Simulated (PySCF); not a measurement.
PySCF job for BClH4O2SSi, SMILES OB(O)S[SiH2]Cl, TDA-PBE/def2-SVPD. Geometry optimised at B3LYP-D3(BJ)/def2-SVP. This is a generated structure with no PubChem entry under its InChIKey; it may be hypothetical. Other conformers were not sampled.

```python
import numpy as np
from pyscf import gto, scf, dft, tdscf

mol = gto.M(
    atom='''
    Si    1.27513263   -0.68543670    0.37122947
    Cl    1.84777920    0.14152320   -1.44721169
    S    -0.25893288    0.46990662    1.33703726
    B    -1.67023149    0.16964686    0.17975635
    O    -2.85423072    0.81897399    0.34016087
    O    -1.50811241   -0.71201260   -0.83774923
    H     0.85375775   -2.08486282    0.13613478
    H     2.43712417   -0.61597202    1.29162317
    H    -2.87411832    1.44643224    1.07228842
    H    -2.28803825   -0.77780901   -1.40533120
    ''',
    basis='def2-SVPD',
    charge=0,
    spin=0,
    max_memory=1600,
    verbose=4,
)
mf = dft.RKS(mol, xc='pbe').density_fit(auxbasis='def2-universal-jkfit')
mf.grids.level = 3
mf.conv_tol = 1e-9
mf.max_cycle = 100
mf.kernel()
mf.grids = dft.Grids(mol).set(level=1).build(with_non0tab=True)  # coarser grid for the response kernel
td = tdscf.TDA(mf)
td.singlet = True
td.nstates = 10
td.conv_tol = 1e-4
td.positive_eig_threshold = 1e-6
td.kernel(x0=td.get_init_guess(mf, 15))
td.analyze()
tt = tdscf.TDA(mf)
tt.singlet = False
tt.nstates = 4
tt.conv_tol = 1e-4
tt.positive_eig_threshold = 1e-6
tt.kernel(x0=tt.get_init_guess(mf, 9))
tt.analyze(verbose=3)
```

Program output:

```
PySCF version 2.14.0

[INPUT] verbose = 4
[INPUT] num. atoms = 10
[INPUT] num. electrons = 72
[INPUT] charge = 0
[INPUT] spin (= nelec alpha-beta = 2S) = 0
[INPUT] symmetry False subgroup None
[INPUT] Mole.unit = angstrom
[INPUT] Symbol           X                Y                Z      unit          X                Y                Z       unit  Magmom
[INPUT]  1 Si     1.275132630000  -0.685436700000   0.371229470000 AA    2.409651443196  -1.295287638726   0.701522027667 Bohr   0.0
[INPUT]  2 Cl     1.847779200000   0.141523200000  -1.447211690000 AA    3.491796626668   0.267440088272  -2.734833738369 Bohr   0.0
[INPUT]  3 S     -0.258932880000   0.469906620000   1.337037260000 AA   -0.489312227845   0.887994815920   2.526634239739 Bohr   0.0
[INPUT]  4 B     -1.670231490000   0.169646860000   0.179756350000 AA   -3.156280080724   0.320586103292   0.339690270651 Bohr   0.0
[INPUT]  5 O     -2.854230720000   0.818973990000   0.340160870000 AA   -5.393714357120   1.547636544242   0.642810882594 Bohr   0.0
[INPUT]  6 O     -1.508112410000  -0.712012600000  -0.837749230000 AA   -2.849919419958  -1.345508811239  -1.583116605765 Bohr   0.0
[INPUT]  7 H      0.853757750000  -2.084862820000   0.136134780000 AA    1.613368324225  -3.939819737088   0.257257450228 Bohr   0.0
[INPUT]  8 H      2.437124170000  -0.615972020000   1.291623170000 AA    4.605497212858  -1.164018418195   2.440814047443 Bohr   0.0
[INPUT]  9 H     -2.874118320000   1.446432240000   1.072288420000 AA   -5.431296474395   2.733360791341   2.026331440343 Bohr   0.0
[INPUT] 10 H     -2.288038250000  -0.777809010000  -1.405331200000 AA   -4.323765655029  -1.469846006119  -2.655691082306 Bohr   0.0

nuclear repulsion = 420.396979231639
number of shells = 74
number of NR pGTOs = 268
number of NR cGTOs = 176
basis = def2-SVPD
ecp = {}


[settings echo left out]
init E= -1325.09339431218
  HOMO = -0.301593999024055  LUMO = -0.0777425772819247  gap/eV = 6.09131
cycle= 1 E= -1324.45834541885  delta_E= 0.635  |g|= 0.943  |ddm|= 4.32
  HOMO = -0.131180979044137  LUMO = -0.0342022630042287  gap/eV = 2.63893
cycle= 2 E= -1323.87999588718  delta_E= 0.578  |g|= 1.93  |ddm|= 2.53
  HOMO = -0.228518564845333  LUMO = -0.0430735685816401  gap/eV = 5.04622
cycle= 3 E= -1324.62548587842  delta_E= -0.745  |g|= 0.154  |ddm|= 1.76
  HOMO = -0.256418865307781  LUMO = -0.0487237310043716  gap/eV = 5.65167
cycle= 4 E= -1324.63067282098  delta_E= -0.00519  |g|= 0.0775  |ddm|= 0.357
  HOMO = -0.245589751317573  LUMO = -0.0466898877441477  gap/eV = 5.41234
cycle= 5 E= -1324.63244400488  delta_E= -0.00177  |g|= 0.0214  |ddm|= 0.153
  HOMO = -0.245672327511465  LUMO = -0.04583097109417  gap/eV = 5.43796
cycle= 6 E= -1324.63257072885  delta_E= -0.000127  |g|= 0.00561  |ddm|= 0.0374
  HOMO = -0.245894874909023  LUMO = -0.0460406642541251  gap/eV = 5.43831
cycle= 7 E= -1324.63257727858  delta_E= -6.55e-06  |g|= 0.00248  |ddm|= 0.00901
  HOMO = -0.245834008432453  LUMO = -0.0460538273818063  gap/eV = 5.43630
cycle= 8 E= -1324.63257847515  delta_E= -1.2e-06  |g|= 0.000768  |ddm|= 0.00288
  HOMO = -0.245795561904484  LUMO = -0.0460211519552423  gap/eV = 5.43614
cycle= 9 E= -1324.63257862749  delta_E= -1.52e-07  |g|= 0.000135  |ddm|= 0.0013
  HOMO = -0.245806515490241  LUMO = -0.0460298555753695  gap/eV = 5.43620
cycle= 10 E= -1324.63257863267  delta_E= -5.18e-09  |g|= 3.9e-05  |ddm|= 0.00023
  HOMO = -0.245808651079622  LUMO = -0.0460305850424598  gap/eV = 5.43624
cycle= 11 E= -1324.63257863302  delta_E= -3.54e-10  |g|= 2.18e-05  |ddm|= 9.07e-05
  HOMO = -0.245807612007308  LUMO = -0.0460301198804944  gap/eV = 5.43622
Extra cycle  E= -1324.63257863276  delta_E= 2.66e-10  |g|= 3.57e-05  |ddm|= 8.43e-05
converged SCF energy = -1324.63257863276
tot grids = 44472
Overwritten attributes  positive_eig_threshold  of <class 'pyscf.tdscf.rks.TDA'>


******** <class 'pyscf.tdscf.rks.TDA'> for <class 'pyscf.df.df_jk.DFRKS'> ********
nstates = 10 singlet
deg_eia_thresh = 1.000e-03
wfnsym = None
conv_tol = 0.0001
eigh lindep = 1e-12
eigh level_shift = 0
eigh max_cycle = 100


Excitation energies (eV)
[5.58873987 5.89157497 6.15316052 6.34647319 6.57568132 6.64994029
 6.71838558 6.79988802 6.84543453 6.9223991 ]

** Singlet excitation energies and oscillator strengths **
Excited State   1:      5.58874 eV    221.85 nm  f=0.0234
      36 -> 37        0.68062
      36 -> 38       -0.16178
Excited State   2:      5.89157 eV    210.44 nm  f=0.0231
      36 -> 37       -0.13972
      36 -> 38       -0.64876
      36 -> 39       -0.20059
Excited State   3:      6.15316 eV    201.50 nm  f=0.0201
      35 -> 37       -0.11693
      36 -> 38       -0.16022
      36 -> 39        0.65497
      36 -> 40        0.10701
Excited State   4:      6.34647 eV    195.36 nm  f=0.0093
      34 -> 37       -0.21027
      35 -> 37       -0.65564
Excited State   5:      6.57568 eV    188.55 nm  f=0.0959
      34 -> 37       -0.63312
      34 -> 39        0.13866
      35 -> 37        0.16404
      35 -> 39       -0.10082
Excited State   6:      6.64994 eV    186.44 nm  f=0.0013
      35 -> 38       -0.69494
Excited State   7:      6.71839 eV    184.54 nm  f=0.0136
      34 -> 38        0.25008
      36 -> 40        0.56923
      36 -> 41        0.24450
      36 -> 42       -0.11246
      36 -> 43       -0.11492
Excited State   8:      6.79989 eV    182.33 nm  f=0.0209
      34 -> 38       -0.64372
      36 -> 40        0.19704
Excited State   9:      6.84543 eV    181.12 nm  f=0.0075
      35 -> 39        0.25649
      36 -> 40        0.16442
      36 -> 41       -0.61517
      36 -> 43       -0.11489
Excited State  10:      6.92240 eV    179.11 nm  f=0.0165
      34 -> 39        0.20880
      35 -> 39        0.60804
      36 -> 40       -0.14057
      36 -> 41        0.19243

** Transition electric dipole moments (AU) **
state          X           Y           Z        Dip. S.      Osc.
  1        -0.3380     -0.1772      0.1594      0.1710      0.0234
  2         0.3442     -0.1842      0.0874      0.1600      0.0231
  3         0.3462     -0.1060      0.0443      0.1330      0.0201
  4         0.0185      0.1682      0.1763      0.0597      0.0093
  5         0.6258     -0.3774     -0.2475      0.5953      0.0959
  6         0.0452      0.0270     -0.0713      0.0079      0.0013
  7        -0.1869     -0.1436     -0.1650      0.0828      0.0136
  8        -0.2832      0.0681      0.2021      0.1257      0.0209
  9        -0.1809     -0.0048     -0.1103      0.0449      0.0075
 10         0.2841     -0.0927      0.0890      0.0972      0.0165

** Transition velocity dipole moments (imaginary part, AU) **
state          X           Y           Z        Dip. S.      Osc.
  1        -0.0379     -0.0294      0.0248      0.0029      0.0095
  2         0.0366     -0.0099      0.0066      0.0015      0.0046
  3         0.0367     -0.0155      0.0012      0.0016      0.0047
  4         0.0214      0.0339      0.0412      0.0033      0.0094
  5         0.1148     -0.0741     -0.0267      0.0194      0.0534
  6         0.0136      0.0148     -0.0058      0.0004      0.0012
  7        -0.0224     -0.0216      0.0009      0.0010      0.0026
  8        -0.0356      0.0137      0.0510      0.0041      0.0108
  9        -0.0209      0.0129     -0.0081      0.0007      0.0018
 10         0.0422     -0.0229      0.0058      0.0023      0.0061

** Transition magnetic dipole moments (imaginary part, AU) **
state          X           Y           Z
  1         0.0255      0.3775      0.1428
  2        -0.5072     -0.1299     -0.1070
  3        -0.0695     -0.1948      0.1923
  4        -0.2530      0.2710      0.2298
  5        -0.1141     -0.1891      0.2159
  6        -0.3365      0.3954     -0.3280
  7        -0.3609      0.1236     -0.4126
  8         0.1438      0.6331     -0.0820
  9        -0.3587      0.2288      0.0679
 10        -0.4585      0.1876      0.1606


******** <class 'pyscf.tdscf.rks.TDA'> for <class 'pyscf.df.df_jk.DFRKS'> ********
nstates = 4 triplet
deg_eia_thresh = 1.000e-03
wfnsym = None
conv_tol = 0.0001
eigh lindep = 1e-12
eigh level_shift = 0
eigh max_cycle = 100


Excitation energies (eV)
[5.26764957 5.63078635 5.90255534 6.08120824]

** Triplet excitation energies and oscillator strengths **
Excited State   1:      5.26765 eV    235.37 nm  f=0.0000
Excited State   2:      5.63079 eV    220.19 nm  f=0.0000
Excited State   3:      5.90256 eV    210.05 nm  f=0.0000
Excited State   4:      6.08121 eV    203.88 nm  f=0.0000
```

Self-consistency was reached.

Cost: around 110 core-seconds (rough).
